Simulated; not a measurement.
Reaction: C4H6 (SMILES C1C(C)=C1) → CH3 (SMILES [CH3], doublet) + C3H3 (SMILES [C]1=CC1, doublet) (the C-C bond breaks)
Each species at its own B3LYP-D3(BJ)/def2-TZVP minimum.

Property: bond dissociation energy (electronic), in kcal/mol. Open shells are spin-unrestricted; no spin-orbit coupling. CBS(X,Y): correlation extrapolated as X^-3, Hartree-Fock from the larger set. A bracket is a step between two methods taken in the basis named. The functionals are non-relativistic, so their misses hold any scalar relativity. Double hybrids freeze cores in their MP2 part. '+ core + X2C': CCSD(T) terms for core correlation (cc-pwCVTZ) and scalar relativity (cc-pVTZ-DK). The UHF reference of C3H3 ([C]1=CC1, doublet) is spin-contaminated (<S^2> up to 0.14 over the pure value in the sets run).

CCSD(T)/CBS(cc-pVTZ,cc-pVQZ) + [CCSDT(Q) - CCSD(T)]/cc-pVDZ + core + X2C gives 108.1 kcal/mol.

### Question
What does PBE/def2-TZVPD give here, and how do the other levels compare?

### Answer
PBE gives 107.5 kcal/mol, 0.6 kcal/mol below it. Differences of the others: B3LYP/def2-TZVPD -5.3; PBE0/def2-TZVPD 0.0; wB97M-V/def2-TZVPD 1.7; B2PLYP/def2-TZVPD -3.0; CCSD(T)/CBS(cc-pVTZ,cc-pVQZ) + core + X2C 0.6 kcal/mol. Nearer than PBE: PBE0/def2-TZVPD.
